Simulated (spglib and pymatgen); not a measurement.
# KNiF3 in Pm-3m

Space group Pm-3m (No. 221); a = b = c = 4.008 Å, α = β = γ = 90.00°

```csv
atom,site,symmetry,x,y,z
K,1a,m-3m,0.0000,0.0000,0.0000
Ni,1b,m-3m,0.5000,0.5000,0.5000
F,3c,4/mm.m,0.0000,0.5000,0.5000
```

In a 2×2×2 supercell of the conventional cell, repeated periodically, the K atom at (0.0000, 0.0000, 0.0000) of the first cell is replaced by Sc; no atom relaxes.

### Question
What space group results, and how do the sites split?

### Answer
Cubic, point group m-3m (order 48, from 48), Pearson symbol cP40. Sites in one of the equivalent settings:

Space group Pm-3m (No. 221); a = 8.0161 Å, b = 8.0161 Å, c = 8.0161 Å, α = 90.00°, β = 90.00°, γ = 90.00°

| atom | site | symmetry | x | y | z |
|---|---|---|---|---|---|
| Sc | 1a | m-3m | 0.0000 | 0.0000 | 0.0000 |
| K | 3d | 4/mm.m | 0.0000 | 0.0000 | 0.5000 |
| K | 3c | 4/mm.m | 0.0000 | 0.5000 | 0.5000 |
| K | 1b | m-3m | 0.5000 | 0.5000 | 0.5000 |
| Ni | 8g | .3m | 0.2500 | 0.2500 | 0.2500 |
| F | 12i | m.m2 | 0.0000 | 0.2500 | 0.2500 |
| F | 12j | m.m2 | 0.2500 | 0.2500 | 0.5000 |

Coordinates from mp-560976 of the Materials Project (computed, not measured). Worked out with spglib and pymatgen to 0.01 Å.
